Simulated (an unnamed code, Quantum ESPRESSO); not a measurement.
**TiNbB₂ (P1, 4 atoms in the cell) computed with different codes at matched settings**

Self-consistent single point.

```xyz
4
Lattice="3.1005 0.0000 0.0000 0.0000 1.6484 4.3321 0.0000 -1.6484 4.3321" Properties=species:S:1:pos:R:3 pbc="T T T"
Ti    -0.0513    -0.1115     1.2994
Nb     1.6016    -0.0539     7.3134
B      1.5091     0.0312     4.8400
B      0.0411     0.1342     3.8756
```

All programs got the same cell, k-point mesh and kind of occupations (in the unnamed code's words: kpoints.mp_grid.grid = 7 7 7; scf.occupations.method = gaussian; scf.occupations.width = 0.272 eV); potentials, basis and cutoffs are each program's usual ones.

| code | model | pressure (GPa) | largest force (eV/Å) | cutoff |
|---|---|---|---|---|
| unnamed code | LDA (PW92), PAW files made with PBE | -8.44 | 2.008 | default |
| Quantum ESPRESSO | LDA (PZ), GBRV 1.5 ultrasoft (LDA) pseudopotentials | -8.17 | 2.008 | 50 Ry |

Size of the force on each atom (eV/Å): Sizes of forces hide their directions.

```tsv
code	Ti1	Nb2	B3	B4
unnamed code	1.873	2.008	1.049	1.921
Quantum ESPRESSO	1.876	2.008	1.055	1.935
```

The spread over the programs that give each value: pressure within 0.27 GPa; largest force within 0.000 eV/Å.

The starting cell comes from a database of computed structures (which also holds hypothetical and non-ambient phases and stackings), without a prior relaxation at this level. Its atoms were displaced at random from the sites of space group no. 38. On the unnamed code's run: Spin polarisation is off. With a pressure of about -8 GPa the cell is away from its equilibrium volume at this level. Forces in this geometry exceed 1 eV/Å.

Task: Why do the programs differ, and what cannot be compared?

Result: Differences of this kind can come from the potentials, where these differ, and from what each basis and cutoff leave unconverged. The zero of total energies and Fermi levels follows the potentials and each program's conventions, so they are not compared here. The unnamed code's pressure is given at a fixed set of plane waves, as the other plane-wave codes print theirs; with its correction for the finite basis it is -8.35 GPa. The same LDA comes in different parametrisations, which differ slightly.

Left out of this page: ABINIT (stopped by limits of time or memory).

The unnamed code is a quantum-chemistry and plane-wave program.

Keys are those of the unnamed code.
